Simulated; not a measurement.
# Li2NbOF5 (Cm): the host for defect calculations, part 3 of 3

Before any defect goes in: Li2NbOF5 (Cm) at rest, and how it screens a charge.

Plane-wave PAW DFT, r2SCAN; relaxation of the host's cell and atoms; PAW set soft_1 (the session's first sound run).

So far. Step 3 (Dielectric tensors of the host): The principal values of the electronic dielectric tensor are 2.54, 2.58 and 2.82. The principal values of the static dielectric tensor are 8.52, 8.70 and 12.36.

### Step 6. Defect free supercell relaxed from its symmetric sites

This cell, the one that will hold the defects, is built from the relaxed host. Its coarser k-points can move the atoms a little, so it is relaxed from the symmetric sites, as the reference for the test of stability.

This step: plane-wave PAW DFT, r2SCAN; relaxation of the defect-free supercell from its symmetric sites; PAW set soft_1.

pristine.symmetric/input.yaml

```yaml
crystal:
  lattice:
    - [-0.0584802647, 8.5495212391, 4.5545399784]
    - [4.886199976, 0.0, 4.5518461794]
    - [4.9446802407, 8.5495212391, -0.002693799]
  atoms:
    - { symbol: Li, position: [0.08023705, 0.4270058425, 0.0791628529] }
    - { symbol: Li, position: [0.08023705, 0.4270058425, 0.5791628529] }
    - { symbol: Li, position: [0.58023705, 0.9270058425, 0.0791628529] }
    - { symbol: Li, position: [0.58023705, 0.9270058425, 0.5791628529] }
    - { symbol: Li, position: [0.4208371471, 0.0864057455, 0.41976295] }
    - { symbol: Li, position: [0.4208371471, 0.0864057455, 0.91976295] }
    - { symbol: Li, position: [0.9208371471, 0.5864057455, 0.41976295] }
    - { symbol: Li, position: [0.9208371471, 0.5864057455, 0.91976295] }
    - { symbol: Nb, position: [0.4973375555, 0.5233132305, 0.0026624445] }
    - { symbol: Nb, position: [0.4973375555, 0.5233132305, 0.5026624445] }
    - { symbol: Nb, position: [0.9973375555, 0.0233132305, 0.0026624445] }
    - { symbol: Nb, position: [0.9973375555, 0.0233132305, 0.5026624445] }
    - { symbol: O, position: [0.467706065, 0.7795105692, 0.032293935] }
    - { symbol: O, position: [0.467706065, 0.7795105692, 0.532293935] }
    - { symbol: O, position: [0.967706065, 0.2795105692, 0.032293935] }
    - { symbol: O, position: [0.967706065, 0.2795105692, 0.532293935] }
    - { symbol: F, position: [0.032157288, 0.7109421574, 0.467842712] }
    - { symbol: F, position: [0.032157288, 0.7109421574, 0.967842712] }
    - { symbol: F, position: [0.532157288, 0.2109421574, 0.467842712] }
    - { symbol: F, position: [0.532157288, 0.2109421574, 0.967842712] }
    - { symbol: F, position: [0.2848495643, 0.9568395858, 0.3766191231] }
    - { symbol: F, position: [0.2848495643, 0.9568395858, 0.8766191231] }
    - { symbol: F, position: [0.7848495643, 0.4568395858, 0.3766191231] }
    - { symbol: F, position: [0.7848495643, 0.4568395858, 0.8766191231] }
    - { symbol: F, position: [0.3773609146, 0.3682276099, 0.2838509614] }
    - { symbol: F, position: [0.3773609146, 0.3682276099, 0.7838509614] }
    - { symbol: F, position: [0.8773609146, 0.8682276099, 0.2838509614] }
    - { symbol: F, position: [0.8773609146, 0.8682276099, 0.7838509614] }
    - { symbol: F, position: [0.2161490386, 0.5294394859, 0.1226390854] }
    - { symbol: F, position: [0.2161490386, 0.5294394859, 0.6226390854] }
    - { symbol: F, position: [0.7161490386, 0.0294394859, 0.1226390854] }
    - { symbol: F, position: [0.7161490386, 0.0294394859, 0.6226390854] }
    - { symbol: F, position: [0.1233808769, 0.1183082732, 0.2151504357] }
    - { symbol: F, position: [0.1233808769, 0.1183082732, 0.7151504357] }
    - { symbol: F, position: [0.6233808769, 0.6183082732, 0.2151504357] }
    - { symbol: F, position: [0.6233808769, 0.6183082732, 0.7151504357] }
basis:
  ecutwfc: 500
  xc_grid: 2
hamiltonian:
  xc: r2scan
  pseudopotentials: { kind: paw, paw: { folder: soft_1 } }
kpoints:
  mp_grid: { grid: [1, 1, 1], shift: [0.25, 0.25, 0.25] }
scf:
  occupations: { method: fermi_dirac, width: 0.01 }
  max_iter: 80
output:
  forces: true
relax:
  f_tol: 0.01
  max_steps: 60
  escape_saddle: false
checkpoint:
  write: "../pristine.symmetric.run"
  compress: false
  write_wavefunctions: false
  write_every: 100000
```

Command:

```console
$ dft run input.yaml --threads 4 --pin off --max-ram 15073MiB --backend cpu --events-out ev --progress --plain --runs-dir out
```

Numbers of over 12 decimals in the logs are rounded to 6 here.

The log of the run:

```text
[...]
Crystal: 36 atoms, lattice volume = 385.080 Å³
Basis set: ecut = 500 eV, 9801 PW (Γ), exchange–correlation on 144×100×150 points (8 copies of the dense FFT grid, shifted against one another)
Bands: 156, of which v1, the nominal top of the filled ones, is band 120 counted from 1 (119 counted from 0)
Symmetry: 4 space group operations
k-points: 1
[...]
SCF iter   1: F=—  HF=-38423.672866 eV  |F-HF|=—  |Δ(HF+E_count)|=         —  Δρ=1.10e-1  dr2=5.07e1  dr2_τ=3.39e0  ethr=3.10e-3  ⟨swp⟩=5.0  Hψ=564  notcnv=0  defer=8
[...]
SCF iter  10: F=-38413.647122 eV  HF=-38413.647122 eV  |F-HF|=2.36e-8  |Δ(HF+E_count)|=   1.35e-8  Δρ=4.74e-6  dr2=8.63e-8  dr2_τ=1.04e-8  ethr=1.04e-9  ⟨swp⟩=4.0  Hψ=408  notcnv=0
SCF 1 converged in 10 iterations: F = -38413.647122 eV  dr2 = 8.63e-8
[...]
relax step   1: F+E_penalty+E_count = -38413.64712193 eV  Δ(F+E_penalty+E_count) = +0.000e0 eV  max|allowed force component| = 2.701e-2 eV/Å  Δτ_max = 0.0000 Å  (10 SCF iters, dr2 threshold 2.50e-6 eV, accepted)
[...]
relax step   2: F+E_penalty+E_count = -38413.64749577 eV  Δ(F+E_penalty+E_count) = -3.738e-4 eV  max|allowed force component| = 1.129e-2 eV/Å  Δτ_max = 0.0030 Å  (6 SCF iters, accepted)
SCF iter   1: F=—  HF=-38413.646761 eV  |F-HF|=—  |Δ(HF+E_count)|=         —  Δρ=1.47e-4  dr2=4.09e-5  dr2_τ=6.13e-4  ethr=8.57e-8  ⟨swp⟩=2.0  Hψ=280  notcnv=0  defer=15
[...]
SCF iter   5: F=-38413.647570 eV  HF=-38413.647570 eV  |F-HF|=1.52e-8  |Δ(HF+E_count)|=   8.31e-8  Δρ=3.56e-6  dr2=5.23e-8  dr2_τ=4.76e-9  ethr=4.17e-11  ⟨swp⟩=4.0  Hψ=413  notcnv=0
SCF 3 converged in 5 iterations: F = -38413.647570 eV  dr2 = 5.23e-8
relax step   3: F+E_penalty+E_count = -38413.64756980 eV  Δ(F+E_penalty+E_count) = -7.402e-5 eV  max|allowed force component| = 5.198e-3 eV/Å  Δτ_max = 0.0012 Å  (5 SCF iters, accepted)
[...]
SCF iter   2: F=-38413.647570 eV  HF=-38413.647570 eV  |F-HF|=8.95e-10  |Δ(HF+E_count)|=   1.64e-9  Δρ=1.96e-6  dr2=1.77e-8  dr2_τ=2.19e-9  ethr=2.17e-11  ⟨swp⟩=3.0  Hψ=356  notcnv=0
SCF 4 converged in 2 iterations: F = -38413.647570 eV  dr2 = 1.77e-8
SCF converged after 2 iterations
Free energy (F): -38413.647570 eV
[...]
Internal energy: -38413.647570 eV  (E = F + TS)
E sigma→0 (E₀):  -38413.647570 eV
Fermi energy:    5.035060 eV
[...]
--- Forces (eV/Å), atoms counted from 1 ---
  atom   1  Li     0.00234379    -0.00481598     0.00023062
  atom   2  Li     0.00234379    -0.00481598     0.00023062
  atom   3  Li     0.00234379    -0.00481598     0.00023062
  atom   4  Li     0.00234379    -0.00481598     0.00023062
  atom   5  Li     0.00219151     0.00420323    -0.00051975
  atom   6  Li     0.00219151     0.00420323    -0.00051975
  atom   7  Li     0.00219151     0.00420323    -0.00051975
  atom   8  Li     0.00219151     0.00420323    -0.00051975
  atom   9  Nb     0.00285353    -0.00019996    -0.00138904
  atom  10  Nb     0.00285353    -0.00019996    -0.00138904
  atom  11  Nb     0.00285353    -0.00019996    -0.00138904
  atom  12  Nb     0.00285353    -0.00019996    -0.00138904
  atom  13  O      0.00150614     0.00063007     0.00028915
  atom  14  O      0.00150614     0.00063007     0.00028915
  atom  15  O      0.00150614     0.00063007     0.00028915
  atom  16  O      0.00150614     0.00063007     0.00028915
  atom  17  F     -0.00350213     0.00084354    -0.00168713
  atom  18  F     -0.00350213     0.00084354    -0.00168713
  atom  19  F     -0.00350213     0.00084354    -0.00168713
  atom  20  F     -0.00350213     0.00084354    -0.00168713
  atom  21  F     -0.00216381    -0.00006964    -0.00048189
  atom  22  F     -0.00216381    -0.00006964    -0.00048189
  atom  23  F     -0.00216381    -0.00006964    -0.00048189
  atom  24  F     -0.00216381    -0.00006964    -0.00048189
  atom  25  F     -0.00063749    -0.00297653     0.00222520
  atom  26  F     -0.00063749    -0.00297653     0.00222520
  atom  27  F     -0.00063749    -0.00297653     0.00222520
  atom  28  F     -0.00063749    -0.00297653     0.00222520
  atom  29  F     -0.00023449     0.00369255     0.00244729
  atom  30  F     -0.00023449     0.00369255     0.00244729
  atom  31  F     -0.00023449     0.00369255     0.00244729
  atom  32  F     -0.00023449     0.00369255     0.00244729
  atom  33  F     -0.00198557     0.00220756    -0.00100125
  atom  34  F     -0.00198557     0.00220756    -0.00100125
  atom  35  F     -0.00198557     0.00220756    -0.00100125
  atom  36  F     -0.00198557     0.00220756    -0.00100125
  max |Σ_I F_I| component: 1.41e-2 eV/Å
--- Relaxed structure (3 steps of the walk, 3 accepted, 0 SCFs on fresh bases) ---
  F+E_penalty+E_count = -38413.64756980 eV   max|allowed force component| = 5.198e-3 eV/Å
  atoms:
    - { symbol: Li, position: [0.080135, 0.427126, 0.079067] }
    - { symbol: Li, position: [0.080135, 0.427126, 0.579067] }
    - { symbol: Li, position: [0.580135, 0.927126, 0.079067] }
    - { symbol: Li, position: [0.580135, 0.927126, 0.579067] }
    - { symbol: Li, position: [0.420837, 0.086252, 0.419921] }
    - { symbol: Li, position: [0.420837, 0.086252, 0.919921] }
    - { symbol: Li, position: [0.920837, 0.586252, 0.419921] }
    - { symbol: Li, position: [0.920837, 0.586252, 0.919921] }
    - { symbol: Nb, position: [0.497110, 0.523209, 0.002897] }
    - { symbol: Nb, position: [0.497110, 0.523209, 0.502897] }
    - { symbol: Nb, position: [0.997110, 0.023209, 0.002897] }
    - { symbol: Nb, position: [0.997110, 0.023209, 0.502897] }
    - { symbol: O, position: [0.468122, 0.779432, 0.031945] }
    - { symbol: O, position: [0.468122, 0.779432, 0.531945] }
    - { symbol: O, position: [0.968122, 0.279432, 0.031945] }
    - { symbol: O, position: [0.968122, 0.279432, 0.531945] }
    - { symbol: F, position: [0.032129, 0.710865, 0.467805] }
    - { symbol: F, position: [0.032129, 0.710865, 0.967805] }
    - { symbol: F, position: [0.532129, 0.210865, 0.467805] }
    - { symbol: F, position: [0.532129, 0.210865, 0.967805] }
    - { symbol: F, position: [0.284844, 0.956783, 0.376601] }
    - { symbol: F, position: [0.284844, 0.956783, 0.876601] }
    - { symbol: F, position: [0.784844, 0.456783, 0.376601] }
    - { symbol: F, position: [0.784844, 0.456783, 0.876601] }
    - { symbol: F, position: [0.377571, 0.368345, 0.283996] }
    - { symbol: F, position: [0.377571, 0.368345, 0.783996] }
    - { symbol: F, position: [0.877571, 0.868345, 0.283996] }
    - { symbol: F, position: [0.877571, 0.868345, 0.783996] }
    - { symbol: F, position: [0.215979, 0.529785, 0.122538] }
    - { symbol: F, position: [0.215979, 0.529785, 0.622538] }
    - { symbol: F, position: [0.715979, 0.029785, 0.122538] }
    - { symbol: F, position: [0.715979, 0.029785, 0.622538] }
    - { symbol: F, position: [0.123289, 0.118197, 0.215213] }
    - { symbol: F, position: [0.123289, 0.118197, 0.715213] }
    - { symbol: F, position: [0.623289, 0.618197, 0.215213] }
    - { symbol: F, position: [0.623289, 0.618197, 0.715213] }
```

Run time: 12 s. Hardware: 4 threads of Arm Neoverse V2, shared host; peak memory 0.9 GiB.

No atom moved by 0.005 Å in the relaxation.

### Step 7. Defect free supercell relaxed from displaced atoms

This step: plane-wave PAW DFT, r2SCAN; relaxation of the defect-free supercell from random displacements, a test of the host's stability; PAW set soft_1.

pristine.rattled/input.yaml, as its differences from pristine.symmetric/input.yaml of step 6:

```diff
@@ -57,6 +57,6 @@
   f_tol: 0.01
-  max_steps: 60
-  escape_saddle: false
+  max_steps: 120
+  random_displacement: { amplitude: 0.08, seed: 2067 }
 checkpoint:
-  write: "../pristine.symmetric.run"
+  write: "../pristine.rattled.run"
   compress: false
```

The log of the run:

```text
[...]
Crystal: 36 atoms, lattice volume = 385.080 Å³
Basis set: ecut = 500 eV, 9801 PW (Γ), exchange–correlation on 144×100×150 points (8 copies of the dense FFT grid, shifted against one another)
Bands: 156, of which v1, the nominal top of the filled ones, is band 120 counted from 1 (119 counted from 0)
Symmetry: 1 space group operations
k-points: 1
[...]
SCF iter   1: F=—  HF=-38423.103083 eV  |F-HF|=—  |Δ(HF+E_count)|=         —  Δρ=1.11e-1  dr2=5.27e1  dr2_τ=3.42e0  ethr=3.10e-3  ⟨swp⟩=5.0  Hψ=567  notcnv=0  defer=9
[...]
SCF iter  12: F=-38412.532010 eV  HF=-38412.532010 eV  |F-HF|=4.11e-8  |Δ(HF+E_count)|=   2.89e-7  Δρ=8.16e-6  dr2=2.30e-7  dr2_τ=3.54e-8  ethr=1.04e-9  ⟨swp⟩=4.0  Hψ=445  notcnv=0
SCF 1 converged in 12 iterations: F = -38412.532010 eV  dr2 = 2.30e-7
[...]
relax step   1: F+E_penalty+E_count = -38412.53201015 eV  Δ(F+E_penalty+E_count) = +0.000e0 eV  max|allowed force component| = 3.869e0 eV/Å  Δτ_max = 0.0000 Å  (12 SCF iters, dr2 threshold 2.50e-6 eV, accepted)
[...]
relax step   2: F+E_penalty+E_count = -38413.45200690 eV  Δ(F+E_penalty+E_count) = -9.200e-1 eV  max|allowed force component| = 1.192e0 eV/Å  Δτ_max = 0.1155 Å  (7 SCF iters, dr2 threshold 1.00e-4 eV, accepted)
relax step   3: F+E_penalty+E_count = -38413.64364661 eV  Δ(F+E_penalty+E_count) = -1.916e-1 eV  max|allowed force component| = 8.099e-2 eV/Å  Δτ_max = 0.0798 Å  (7 SCF iters, dr2 threshold 8.87e-5 eV, accepted)
relax step   4: F+E_penalty+E_count = -38413.64726654 eV  Δ(F+E_penalty+E_count) = -3.620e-3 eV  max|allowed force component| = 3.131e-2 eV/Å  Δτ_max = 0.0164 Å  (8 SCF iters, dr2 threshold 4.10e-7 eV, accepted)
SCF iter   1: F=—  HF=-38413.645892 eV  |F-HF|=—  |Δ(HF+E_count)|=         —  Δρ=4.01e-4  dr2=4.42e-4  dr2_τ=4.39e-3  ethr=1.21e-6  ⟨swp⟩=2.0  Hψ=268  notcnv=0  defer=15
[...]
SCF iter   6: F=-38413.647533 eV  HF=-38413.647533 eV  |F-HF|=1.23e-8  |Δ(HF+E_count)|=   5.88e-8  Δρ=4.23e-6  dr2=5.86e-8  dr2_τ=7.54e-9  ethr=4.17e-11  ⟨swp⟩=4.0  Hψ=457  notcnv=0
SCF 5 converged in 6 iterations: F = -38413.647533 eV  dr2 = 5.86e-8
relax step   5: F+E_penalty+E_count = -38413.64753348 eV  Δ(F+E_penalty+E_count) = -2.669e-4 eV  max|allowed force component| = 7.814e-3 eV/Å  Δτ_max = 0.0035 Å  (6 SCF iters, accepted)
[...]
SCF iter   2: F=-38413.647534 eV  HF=-38413.647534 eV  |F-HF|=1.30e-9  |Δ(HF+E_count)|=   6.40e-9  Δρ=2.16e-6  dr2=1.84e-8  dr2_τ=1.95e-9  ethr=2.44e-11  ⟨swp⟩=3.0  Hψ=369  notcnv=0
SCF 6 converged in 2 iterations: F = -38413.647534 eV  dr2 = 1.84e-8
SCF converged after 2 iterations
Free energy (F): -38413.647534 eV
[...]
Internal energy: -38413.647534 eV  (E = F + TS)
E sigma→0 (E₀):  -38413.647534 eV
Fermi energy:    5.035648 eV
[...]
--- Forces (eV/Å), atoms counted from 1 ---
  atom   1  Li    -0.00033182     0.00237569     0.00046113
  atom   2  Li     0.00060044     0.00245011     0.00269401
  atom   3  Li     0.00033623     0.00295642     0.00379097
  atom   4  Li     0.00072145     0.00380406     0.00261223
  atom   5  Li     0.00067793    -0.00485488     0.00123945
  atom   6  Li    -0.00101179    -0.00053850     0.00283974
  atom   7  Li     0.00089524    -0.00326468     0.00144383
  atom   8  Li     0.00261790    -0.00538606     0.00239716
  atom   9  Nb    -0.00699799     0.00665268     0.00372107
  atom  10  Nb    -0.00185949    -0.00579123     0.00576172
  atom  11  Nb     0.00113937    -0.00125054    -0.00198466
  atom  12  Nb    -0.00327753     0.00408007     0.00212822
  atom  13  O      0.00060477     0.00047239    -0.00261155
  atom  14  O     -0.00323167    -0.00032861    -0.00775849
  atom  15  O     -0.00213919     0.00240619    -0.00351477
  atom  16  O     -0.00073575     0.00107685    -0.00435957
  atom  17  F     -0.00092832     0.00097641    -0.00071312
  atom  18  F     -0.00178711     0.00186559     0.00138134
  atom  19  F      0.00113151     0.00160025     0.00057210
  atom  20  F      0.00035625    -0.00159011     0.00074234
  atom  21  F     -0.00071599     0.00350164    -0.00137268
  atom  22  F     -0.00124675     0.00181336    -0.00019755
  atom  23  F     -0.00002451     0.00158652    -0.00141752
  atom  24  F      0.00101851     0.00092894    -0.00110966
  atom  25  F      0.00239277     0.00218180     0.00056107
  atom  26  F      0.00262621     0.00205699    -0.00101369
  atom  27  F      0.00154720     0.00210211    -0.00023979
  atom  28  F      0.00183849     0.00421081    -0.00339422
  atom  29  F      0.00277745    -0.00313546    -0.00098383
  atom  30  F      0.00147782    -0.00048572     0.00040460
  atom  31  F      0.00146011     0.00115452     0.00121357
  atom  32  F      0.00306017    -0.00323815    -0.00255385
  atom  33  F     -0.00065229    -0.00365852     0.00054904
  atom  34  F     -0.00141889    -0.00219549     0.00055521
  atom  35  F      0.00047156    -0.00029473    -0.00154213
  atom  36  F      0.00013153    -0.00071394     0.00037739
  max |Σ_I F_I| component: 1.35e-2 eV/Å
--- Relaxed structure (5 steps of the walk, 5 accepted, 0 SCFs on fresh bases) ---
  F+E_penalty+E_count = -38413.64753348 eV   max|allowed force component| = 7.814e-3 eV/Å
  atoms:
    - { symbol: Li, position: [0.079602, 0.428348, 0.078965] }
    - { symbol: Li, position: [0.079610, 0.428271, 0.578960] }
    - { symbol: Li, position: [0.579467, 0.928119, 0.079109] }
    - { symbol: Li, position: [0.579614, 0.928240, 0.578957] }
    - { symbol: Li, position: [0.420633, 0.087106, 0.419989] }
    - { symbol: Li, position: [0.420302, 0.087097, 0.920219] }
    - { symbol: Li, position: [0.920560, 0.587176, 0.420031] }
    - { symbol: Li, position: [0.920566, 0.587010, 0.920040] }
    - { symbol: Nb, position: [0.496839, 0.524169, 0.002737] }
    - { symbol: Nb, position: [0.496917, 0.524174, 0.502778] }
    - { symbol: Nb, position: [0.996878, 0.024236, 0.002716] }
    - { symbol: Nb, position: [0.996824, 0.024295, 0.502756] }
    - { symbol: O, position: [0.467988, 0.780418, 0.031668] }
    - { symbol: O, position: [0.468096, 0.780470, 0.531645] }
    - { symbol: O, position: [0.967962, 0.280506, 0.031673] }
    - { symbol: O, position: [0.968011, 0.280577, 0.531622] }
    - { symbol: F, position: [0.032049, 0.711883, 0.467478] }
    - { symbol: F, position: [0.031956, 0.711839, 0.967540] }
    - { symbol: F, position: [0.532077, 0.211805, 0.467474] }
    - { symbol: F, position: [0.532038, 0.211724, 0.967542] }
    - { symbol: F, position: [0.284650, 0.957791, 0.376296] }
    - { symbol: F, position: [0.284657, 0.957734, 0.876350] }
    - { symbol: F, position: [0.784743, 0.457707, 0.376288] }
    - { symbol: F, position: [0.784684, 0.457714, 0.876275] }
    - { symbol: F, position: [0.377418, 0.369259, 0.283694] }
    - { symbol: F, position: [0.377436, 0.369254, 0.783741] }
    - { symbol: F, position: [0.877451, 0.869311, 0.283678] }
    - { symbol: F, position: [0.877449, 0.869377, 0.783657] }
    - { symbol: F, position: [0.215864, 0.530676, 0.122270] }
    - { symbol: F, position: [0.215915, 0.530699, 0.622297] }
    - { symbol: F, position: [0.715862, 0.030708, 0.122272] }
    - { symbol: F, position: [0.715882, 0.030736, 0.622257] }
    - { symbol: F, position: [0.123215, 0.119054, 0.214983] }
    - { symbol: F, position: [0.123243, 0.119050, 0.714974] }
    - { symbol: F, position: [0.623190, 0.619024, 0.215038] }
    - { symbol: F, position: [0.623169, 0.619001, 0.714986] }
```

Wall time 25 s (4 threads); peak memory 0.91 GiB; 94 s of CPU time.

Relaxation path:

| step | energy less that of the first step (eV) | largest force component (eV/Å) |
| --- | --- | --- |
| 1 | 0.0000 | 3.8688 |
| 2 | -0.9200 | 1.1916 |
| 3 | -1.1116 | 0.0810 |
| 4 | -1.1153 | 0.0313 |
| 5 | -1.1155 | 0.0078 |

The relaxation ends 31 meV an atom lower than the displaced start, with a largest force component of 0.0078 eV/Å.

### Step 8. Outcome

```yaml
primitive_cell_vectors_lengths: 4.938, 4.938, 4.555 Å
electronic_dielectric_constant: principal values (2.54, 2.58, 2.82)
static_dielectric_constant: principal values (8.52, 8.70, 12.36)
gap_on_the_k_mesh_of_the_response_run_pbesol: 4.36 eV
supercell_relaxed_in_its_symmetry_less_the_displaced_and_relaxed_one: 0.000 eV
energy_an_atom_at_one_point_at_less_that_on_the_dense_mesh: -0.001 eV
```

Step 7: The energy fell by 1.116 eV from the randomly displaced start; the atoms end within 0.005 Å of the sites as typed, once the mean shift is taken out. The displaced cell ends within 0.01 eV of the symmetric one relaxed in its symmetry, so no lower structure shows in this supercell. The k-mesh can miss the band edges, so this gap is an upper bound at this level. All at zero temperature.

[Logs are printed without paths, hosts, clocks, repeated set-up lines and the standing remarks that a program may print on its own settings, such as how far it seeks lower states.]

[Hosts, paths, dates, database ids (printed as entryN), source tags and the programs' standing remarks are cut or masked in the printed files.]

[Runs of the host that timed out are not shown.]

[For some hosts the program warned that the k-mesh of the response run may be too coarse for force constants and the static dielectric constant; such warnings are not always shown.]
